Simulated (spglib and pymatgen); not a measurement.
BaSrYSbO₆: a form to analyse

```cif
data_Ba4O24Sb4Sr4Y4
_chemical_formula_sum 'Ba4 Sr4 Y4 Sb4 O24'
_space_group_name_H-M_alt 'F-43m'
_space_group_IT_number 216
_space_group_name_Hall 'F -4 2 3'
_cell_length_a 8.46520
_cell_length_b 8.46520
_cell_length_c 8.46520
_cell_angle_alpha 90.000
_cell_angle_beta 90.000
_cell_angle_gamma 90.000
loop_
_atom_site_label
_atom_site_type_symbol
_atom_site_symmetry_multiplicity
_atom_site_Wyckoff_symbol
_atom_site_fract_x
_atom_site_fract_y
_atom_site_fract_z
_atom_site_occupancy
Ba1 Ba 4 c 0.25000 0.25000 0.25000 1
Sr1 Sr 4 d 0.75000 0.75000 0.75000 1
Y1 Y 4 b 0.50000 0.50000 0.50000 1
Sb1 Sb 4 a 0.00000 0.00000 0.00000 1
O1 O 24 f 0.00000 0.00000 0.23692 1
```

**Question.** With the formal charges Ba +2, Sr +2, Y +3, Sb +5, O -2, give the electrostatic site potentials and the Ewald energy per formula unit.

**Answer.** Ewald energy -349.85 eV per BaSrYSbO6 (-33756 kJ/mol). Potentials: Ba (4c) -18.30 V, Sr (4d) -18.30 V, Y (4b) -33.08 V, Sb (4a) -51.62 V, O (24f) 22.43 V (zero of potential: the cell average). This is the point-charge term alone, without repulsion, polarisation or covalency.

Structure: Materials Project mp-1521751, relaxed with DFT. (spglib and pymatgen; tolerance 0.01 Å.)
